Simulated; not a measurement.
# Stack of 2H-MoSSe under 2H-WSTe, upper layer turned by 180° in a perpendicular field, part 2 of 2

Wanted: the out-of-plane response of the stack of 2H-MoSSe under 2H-WSTe, upper layer turned by 180°. A positive field points along +c.

Plane-wave DFT, PBE-D3(BJ), built-in PAW.

So far. Step 2 (Relaxation): The lattice constant a goes from 3.308 to 3.270 Å.

## (3) Atoms held, field 0, start network

A sawtooth potential applies the field, turning back in the middle of the vacuum. With the dipole correction the typed value is the field outside the slab. The induced dipole is small, so the SCF threshold is tight.

The cell differs from the one that the last finished run ended in (c 51.557 → 27.697 Å).

input.yaml reads:

```yaml
crystal:
  lattice:
    - [3.2704271816, 0.0, 0.0]
    - [-1.6352135908, 2.8322730205, 0.0]
    - [0.0, 0.0, 27.6968234285]
  atoms:
    - { symbol: Se, position: [0.3333333333, 0.6666666667, 0.3249470115] }
    - { symbol: Mo, position: [0.0, 0.0, 0.3859272124] }
    - { symbol: S, position: [0.3333333333, 0.6666666667, 0.4406228359] }
    - { symbol: Te, position: [0.0, 0.0, 0.5503191024] }
    - { symbol: W, position: [0.3333333333, 0.6666666667, 0.6205918393] }
    - { symbol: S, position: [0.0, 0.0, 0.6750529885] }
kpoints:
  mp_grid: { grid: [18, 18, 1] }
  band_path:
    path: [[0, 0, 0], [0.5, 0, 0], [0.33333333, 0.33333333, 0], [0, 0, 0]]
    npoints: 16
hamiltonian:
  xc: pbe
  dispersion: d3bj
scf:
  occupations: { method: fermi_dirac, width: 0.02585 }
  convergence: { dr2_threshold: 1.0e-10 }
efield:
  axis: 3
  dipole_correction: true
  ramp_position: 0.97
  ramp_width: 0.06
  amplitude: 0
output:
  dos: { projected: true, e_range: [-6, 5] }
  write_potential: true
  write_density: true
  volumetric_format: npy
  elf: true
```

Command:

```bash
> dft run input.yaml --threads 2 --pin off --max-ram 4096MiB --backend cpu --events-out ev --progress --plain --runs-dir out
```

Numbers of over 12 decimals in the logs are rounded to 6 here.

The log of the run:

```text
[...]
Crystal: 6 atoms, lattice volume = 256.549 Å³
Basis set: ecut = 420 eV, 5109 PW (Γ)
Bands: 44, of which v1, the nominal top of the filled ones, is band 36 counted from 1 (35 counted from 0)
Symmetry: 6 space group operations
[...]
k-points: 37 of 324 (time reversal used)
[...]
SCF iter   1: F=—  HF=-29599.873495 eV  |F-HF|=—  |Δ(HF+E_count)|=         —  Δρ=4.69e-3  dr2=5.87e-1  ethr=1.77e-3  p=-0.026 e·Å  D=-1.85e-2 V/Å  ΔV_dip=0.51 eV  dr2_dipole=1.12e-1  V_vac-E_F(+/−)=4.82/4.30 eV  ⟨swp⟩=11.9  Hψ=8013  notcnv=0
efield: sawtooth ramp at fractional position 0.9700 (set: `efield.ramp_position`, or a place that a band, a saddle search or an elastic batch's reference lends), width 0.0600; the density the first Hamiltonian is built on has a dipole p = -0.026 e·Å; the dipole correction subtracts the counter field D = -1.85e-2 V/Å, which shifts the + side's vacuum level by +0.51 eV against the − side's; the planar-averaged density in the ramp window peaks in size at 2.5e-5 e/Å³
[...]
SCF iter   2: F=—  HF=-29599.826925 eV  |F-HF|=—  |Δ(HF+E_count)|=   4.66e-2  Δρ=4.72e-3  dr2=3.63e-1  ethr=8.15e-4  p=-0.096 e·Å  D=-6.74e-2 V/Å  ΔV_dip=1.87 eV  dr2_dipole=2.89e-2  V_vac-E_F(+/−)=5.84/3.98 eV  ⟨swp⟩=2.9  Hψ=2400  notcnv=0  defer=60
[...]
SCF iter  13: F=-29599.789228 eV  HF=-29599.789228 eV  |F-HF|=1.16e-10  |Δ(HF+E_count)|=  3.27e-11  Δρ=4.68e-8  dr2=1.04e-11  ethr=1.00e-12  p=-0.094 e·Å  D=-6.62e-2 V/Å  ΔV_dip=1.83 eV  dr2_dipole=1.14e-12  V_vac-E_F(+/−)=5.74/3.91 eV  ⟨swp⟩=12.4  Hψ=4371  notcnv=0
SCF 1 converged in 13 iterations: F = -29599.789228 eV  dr2 = 1.04e-11
[...]
NSCF: frozen V_eff on 49 k-points
efield: sawtooth ramp at fractional position 0.9700 (kept from the solve that this one continues, or follows in the run), width 0.0600; the density the first Hamiltonian is built on has a dipole p = -0.094 e·Å; the dipole correction subtracts the counter field D = -6.62e-2 V/Å, which shifts the + side's vacuum level by +1.83 eV against the − side's; the planar-averaged density in the ramp window peaks in size at 1.2e-5 e/Å³
WARN: The output density's exchange-correlation potential varies sharply where the density is thin. Do not read a vacuum level from v_tot or v_xc, or from such a field of the output density. On a cell that repeats whose density bears no net charge and no dipole along the vacuum's axis use v_es (v_loc + v_h of the components); under efield.dipole_correction with no amplitude use v_es + v_field, which holds any externa [...]
SCF converged after 13 iterations
Free energy (F): -29599.789228 eV
[...]
Internal energy: -29599.788986 eV  (E = F + TS)
E sigma→0 (E₀):  -29599.789107 eV
Entropy (-TS):   -0.000242 eV (-0.040 meV/atom)
Fermi energy:    3.294933 eV
Dipole field:    D = -0.066202 V/Å  (p = -0.093860 e·Å, saw-weighted, corrected)
Work function:   Φ+ = 5.7396 eV   Φ− = 3.9060 eV
Levels:          The Fermi level and band energies are counted from a zero that moves with the ramp; work functions are not
[...]
--- Band table (eV; the first three rows and the last of 37) ---
  k-point 0: bands = [... 32 lower, 2.3737, 2.6366, 2.6366, 3.2003, 4.6087, 4.6087, 4.9795, 4.9795, ... 4 higher]
  k-point 1: bands = [... 32 lower, 2.2756, 2.5871, 2.5920, 3.1883, 4.5444, 4.6632, 4.8111, 4.9376, ... 4 higher]
  k-point 2: bands = [... 32 lower, 2.0114, 2.4047, 2.4750, 3.1256, 4.3392, 4.5697, 4.6692, 4.9620, ... 4 higher]
  k-point 36: bands = [... 32 lower, 0.0283, 1.0426, 1.8506, 3.0107, 3.3605, 4.6719, 4.9280, 5.1529, ... 4 higher]
```

Run time: 71 s. Hardware: 2 threads of Intel Xeon at 2.50GHz (Skylake/Cascade Lake), shared host; peak memory 0.84 GiB; 2.3 min of CPU time.

Reading the cycles: dr2 is the Hartree energy of the density residual (eV), the measure of convergence; HF is the Harris–Foulkes estimate of the energy, which meets the free energy F at convergence.

This step gave:

* energy at zero smearing: -29599.7891 eV
* dipole along the normal: -0.09386 e·Å
* gap along the path: 0.1602 eV
* smallest direct gap along the path: 0.3498 eV
* step between the vacuum levels: 1.834 eV
* ionisation energy, upper face: 5.834 eV
* electron affinity, upper face: 5.674 eV
* ionisation energy, lower face: 4.001 eV
* gap, the smaller of path and mesh: 0.1602 eV

Running mean over a fixed 2.7 Å (it still follows the layers) of the planar mean; the ramp of the sawtooth is left out. Electron's electrostatic potential energy less the Fermi level against z:

```
z (Å)  electron's electrostatic potential energy less the Fermi level (eV)
    4                                                                 3.91
    5                                                                 3.90
    6                                                                 3.85
    7                                                                 2.86
    8                                                               -0.628
    9                                                                -5.16
   10                                                                -10.6
   11                                                                -11.3
   12                                                                -7.82
   13                                                                -2.30
   14                                                               -0.447
   15                                                                -2.32
   16                                                                -6.95
   17                                                                -9.58
   18                                                                -9.52
   19                                                                -2.86
   20                                                                 2.15
   21                                                                 5.43
   22                                                                 5.73
   23                                                                 5.74
   24                                                                 5.74
```

The density of states has structure finer than the step of the table below, so its rows give means over 0.2 eV, whole bins alone (the curve runs from -6 to 2.05 eV). Peaks (eV: height): -5.15: 10.7, -4.07: 11.2, -3.13: 9.44, -2.28: 9.86, -0.49: 9.03, 0.59: 10.6, 0.86: 9.76.

Density of states against energy, zero at the Fermi level of the run, which the smearing sets inside the gap; means over each step:

```csv
energy (eV),density of states (states/eV a cell)
-5.8,2.80
-5.6,3.61
-5.4,6.73
-5.2,5.43
-5.0,3.44
-4.8,3.18
-4.6,5.11
-4.4,4.96
-4.2,4.75
-4.0,7.00
-3.8,3.93
-3.6,3.56
-3.4,4.11
-3.2,7.68
-3.0,6.16
-2.8,5.31
-2.6,4.27
-2.4,3.49
-2.2,5.52
-2.0,5.18
-1.8,5.09
-1.6,3.03
-1.4,1.86
-1.2,2.22
-1.0,1.89
-0.8,1.17
-0.6,2.60
-0.4,6.06
-0.2,1.06
0.0,0.127
0.2,0.493
0.4,2.64
0.6,4.76
0.8,4.08
1.0,3.76
1.2,5.18
1.4,4.41
1.6,2.80
1.8,3.71
```

Projected DOS per atom over height of the atomic layer and energy from the Fermi level. Layers: Se Mo S Te W S from below.

Ten even steps from '0' (0.00 states/eV) to '9' (2.63 states/eV), each cell a mean:
```
131250
241020
283010
291000
291000
000000
000272
000241
000130
010121
051322
152523
321222
543133
533234
211223
133345
344112
333111
333122
334233
111211
```
Columns: height of the atomic layer (Å) from 9 to 18.7 (not evenly spaced); rows upwards: energy from the Fermi level (eV) from -5.96 to 2.05.

Electronic bands along the path, in eV, zero at the Fermi level of the run, which the smearing sets inside the gap:

```
  point  band 33  band 34  band 35  band 36  band 37  band 38  band 39  band 40
      Γ    -0.92    -0.66    -0.66    -0.09     1.31     1.31     1.68     1.68
halfway    -2.15    -1.82    -0.86    -0.78     0.60     0.87     1.34     1.90
      M    -2.27    -2.05    -0.97    -0.44     0.60     1.02     2.06     2.45
halfway    -2.60    -2.23    -1.68    -0.36     0.48     1.28     1.74     2.13
      K    -3.27    -2.25    -1.44    -0.28     0.07     1.38     1.63     1.86
halfway    -2.08    -1.80    -1.68    -0.41     0.36     0.84     1.08     1.68
      Γ    -0.92    -0.66    -0.66    -0.09     1.31     1.31     1.68     1.68
```

Valence density in the ca plane at fractional y = 0.667, with atoms of Se and S and W within 0.2 Å of it. It is the smooth field of the valence electrons, not physical close to the nuclei.

Ten steps, logarithmic in the rise over the least value, from '0' (0 e/Å³) to '9' (26 e/Å³), each cell a mean:
```
00111122211100000122221111122211000000000000
00111122211100000122221111122211000000000000
11221112122211000112211122222110000000000000
24542211223332100011112355421100000000000000
37984211233233100001112566631100000000000000
38984211233233100000113566631100000000000000
25653211223332100011112455421100000000000000
12222111122211000112211223222110000000000000
```
Columns run along c (16.0 Å, from fractional 0.30 to 0.87 of the cell), rows up along a (3.3 Å). Atoms in or near the plane, at fractional coordinates: Se at (0.32, 0.33), S at (0.44, 0.33), W at (0.62, 0.33).

Electrostatic potential energy in the ca plane at fractional y = 0.667, with atoms of Se and S and W within 0.2 Å of it. With pseudopotentials it is smooth inside the atoms' cores, unlike the true potential.

Ten even steps from '0' (-39 eV) to '9' (8 eV), each cell a mean:
```
99999999999999999876568899999987556888888878
99999999999999999876568899999986556888888878
99999999999999877887778878999988777876678888
99999999999997554578887423799999888741025899
99999999999985576468884111389999998610002799
99999999999985576468984021389999998610002799
99999999999997555578886312699999888730015899
99999999999998766787778777899998778875567889
```
Columns run along c (16.0 Å, from fractional 0.12 to 0.70 of the cell; values clipped at the 3rd and 97th percentile), rows up along a (3.3 Å). Atoms in or near the plane, at fractional coordinates: Se at (0.32, 0.33), S at (0.44, 0.33), W at (0.62, 0.33).

ELF in the ca plane at fractional y = 0.667, with atoms of Se and S and W within 0.2 Å of it. It is the smooth field of the valence electrons, not physical close to the nuclei.

Values, 5 rows by 16 columns, each cell a mean:
```
0.22 0.24 0.28 0.20 0.19 0.15 0.61 0.49 0.43 0.39 0.71 0.67 0.20 0.01 0.00 0.00
0.57 0.50 0.22 0.43 0.56 0.17 0.52 0.52 0.35 0.31 0.63 0.50 0.11 0.00 0.00 0.00
0.71 0.62 0.29 0.65 0.71 0.42 0.17 0.36 0.46 0.53 0.28 0.11 0.01 0.00 0.00 0.00
0.63 0.54 0.30 0.57 0.58 0.49 0.10 0.28 0.48 0.49 0.23 0.06 0.00 0.00 0.00 0.00
0.74 0.64 0.23 0.60 0.76 0.26 0.40 0.50 0.35 0.38 0.50 0.34 0.06 0.00 0.00 0.00
```
Columns run along c (16.0 Å, from fractional 0.30 to 0.87 of the cell), rows up along a (3.3 Å). Atoms in or near the plane, at fractional coordinates: Se at (0.32, 0.33), S at (0.44, 0.33), W at (0.62, 0.33).

The gap is 0.16 eV, with the valence edge 5.83 eV and the conduction edge 5.67 eV under the upper vacuum level. Spin-orbit coupling, left out in this run, matters for the bands of elements this heavy.

## (4) Single point, field 0.1 V/Å

Changes to input.yaml since step 3:

```diff
@@ -26,7 +26,6 @@
   dipole_correction: true
-  ramp_position: 0.97
-  ramp_width: 0.06
-  amplitude: 0
+  ramp_position: 0.9549
+  ramp_width: 0.0848
+  amplitude: 0.1
 output:
-  dos: { projected: true, e_range: [-6, 5] }
   write_potential: true
@@ -34,2 +33 @@
   volumetric_format: npy
-  elf: true
```

The log of the run:

```text
[...]
Crystal: 6 atoms, lattice volume = 256.549 Å³
Basis set: ecut = 420 eV, 5109 PW (Γ)
Bands: 44, of which v1, the nominal top of the filled ones, is band 36 counted from 1 (35 counted from 0)
Symmetry: 6 space group operations
[...]
k-points: 37 of 324 (time reversal used)
[...]
k-point 0: bands = [... 32 lower, 2.3711, 2.6624, 2.6624, 3.2355, 4.5949, 4.5949, 4.9597, 4.9597, ... 4 higher]
  k-point 1: bands = [... 32 lower, 2.2776, 2.6119, 2.6128, 3.2240, 4.5296, 4.6501, 4.7911, 4.9171, ... 4 higher]
  k-point 2: bands = [... 32 lower, 2.0180, 2.4169, 2.5004, 3.1612, 4.3168, 4.5565, 4.6549, 4.9428, ... 4 higher]
  k-point 36: bands = [... 32 lower, 0.0342, 1.0693, 1.8346, 3.0347, 3.3452, 4.6583, 4.9443, 5.1454, ... 4 higher]
[key lines of the parts left out:]
SCF converged after 19 iterations
Free energy (F): -29599.782760 eV
Fermi energy:    3.306269 eV
Dipole field:    D = -0.024956 V/Å  (p = -0.035382 e·Å, saw-weighted, corrected)
```

Run time: 94 s. Hardware: 2 threads; peak memory 0.83 GiB; 3.1 min of CPU time.

The dipole is -0.0354 e·Å, 0.0585 e·Å from its value without field, and the gap 0.110 eV.

## (5) Single point, field -0.1 V/Å

Changes to input.yaml since step 4:

```diff
@@ -28,3 +28,3 @@
   ramp_width: 0.0848
-  amplitude: 0.1
+  amplitude: -0.1
 output:
```

The log of the run:

```text
[...]
Crystal: 6 atoms, lattice volume = 256.549 Å³
Basis set: ecut = 420 eV, 5109 PW (Γ)
Bands: 44, of which v1, the nominal top of the filled ones, is band 36 counted from 1 (35 counted from 0)
Symmetry: 6 space group operations
[...]
k-points: 37 of 324 (time reversal used)
[...]
k-point 0: bands = [... 32 lower, 2.3885, 2.6153, 2.6153, 3.1698, 4.6371, 4.6371, 5.0144, 5.0144, ... 4 higher]
  k-point 1: bands = [... 32 lower, 2.2834, 2.5660, 2.5793, 3.1571, 4.5737, 4.6909, 4.8459, 4.9732, ... 4 higher]
  k-point 2: bands = [... 32 lower, 2.0132, 2.4022, 2.4543, 3.0941, 4.3763, 4.5974, 4.6979, 4.9964, ... 4 higher]
  k-point 36: bands = [... 32 lower, 0.0347, 1.0214, 1.8816, 2.9917, 3.3910, 4.6987, 4.9151, 5.1761, ... 4 higher]
[key lines of the parts left out:]
SCF converged after 19 iterations
Free energy (F): -29599.801511 eV
Fermi energy:    3.294161 eV
Dipole field:    D = -0.107006 V/Å  (p = -0.151711 e·Å, saw-weighted, corrected)
```

Run time: 95 s. Hardware: 2 threads; peak memory 0.83 GiB.

The dipole is -0.152 e·Å, -0.0579 e·Å from its value without field, and the gap 0.221 eV.

## (6) Response, atoms held

This step: plane-wave DFT, PBE-D3(BJ), built-in PAW; response to a field along the normal, atoms held.

The dipoles give the slope, and the difference of two potentials shows where the field is screened.

Numbers from this step:

```
equivalent conductor thickness p/(ε₀AE) : 11.36 Å
distance between the outer atoms        : 9.697 Å
```

Table of dipole of the cell by applied field:

```
applied field (V/Å)  dipole of the cell (e·Å)
            -0.1000                    -0.152
             0.0000                   -0.0939
             0.1000                   -0.0354
```

Local field over the applied field, running mean. From the potentials at -0.1 and 0.1 V/Å; running mean over 2.8 Å. Table of local field over applied field by z:

```csv
z (Å),local field over applied field
5,0.994
6,0.952
7,0.764
8,0.450
9,0.162
10,0.0427
11,0.0324
12,0.0727
13,0.129
14,0.129
15,0.0661
16,0.0280
17,0.0262
18,0.0753
19,0.271
20,0.591
21,0.872
22,0.980
23,0.998
```

Electrons, planar mean, per unit field. Induced electron density against z:

```
z (Å)  induced electron density (e/Å³ per V/Å)
    5                                   2.3e-5
    6                                   1.9e-4
    7                                  0.00128
    8                                  0.00349
    9                                   8.3e-4
   10                                  -6.3e-4
   11                                   1.4e-4
   12                                  -4.8e-4
   13                                 -0.00111
   14                                  0.00109
   15                                   4.7e-4
   16                                  -8.3e-5
   17                                  -6.7e-5
   18                                  -7.4e-5
   19                                 -0.00112
   20                                 -0.00296
   21                                  -5.6e-4
   22                                  -7.3e-5
   23                                  -8.2e-6
```

The smaller of the gaps on the path and on the k-mesh, counted as 0 under 0.03 eV. The gap by applied field:

| applied field (V/Å) | gap (eV) |
| --- | --- |
| -0.1000 | 0.221 |
| 0.0000 | 0.160 |
| 0.1000 | 0.110 |

By hand: between -0.1 and 0.1 V/Å the dipole changes by 0.1163 e·Å, a slope of 0.5816 e·Å²/V. A perfect conductor of thickness t has p = ε₀AEt, so t = 180.95 × 0.5816 / 9.263 = 11.36 Å (e/ε₀ = 180.95 V·Å, A in Å²).

The induced dipole is that of a conductor 11.36 Å thick.

## (7) What came out

* gap without field: 0.160 eV
* ionisation energy, upper face: 5.83 eV
* electron affinity, upper face: 5.67 eV
* step between the vacuum levels: 1.83 eV
* equivalent conductor thickness, atoms held: 11.4 Å

In words: The induced dipole equals that of a perfect conductor 11.36 Å thick, while the outer atoms lie 9.70 Å apart; an out-of-plane ε follows only once a thickness t is chosen, by 1 − 1/ε = 11.36 Å / t. The two faces differ: the vacuum level above lies 1.83 eV higher than the one below. The gap goes from 0.16 eV to 0.22 eV at -0.1 V/Å. With the field reversed the gap is 0.11 eV at 0.1 V/Å. Semilocal functionals give gaps that are too small, and excitons are not included. Spin-orbit coupling is left out, which matters for the bands of elements this heavy.

[Logs are printed without paths, hosts, clocks, repeated set-up lines and the standing remarks that a program may print on its own settings, such as how far it seeks lower states.]

[Hosts, paths, dates, database ids (printed as entryN), source tags and the programs' standing remarks are cut or masked in the printed files.]

[Maps of the electrostatic potential energy from the program leave out the sawtooth potential of an applied field or a dipole correction, so their vacuum need not be flat; planar profiles and work functions include it.]

[The density of states shown here was stored with 400 of the rows of the run's finer table, so its peaks can read low, often by over a quarter, or be missed, and its means over a window can be off by a tenth or more.]
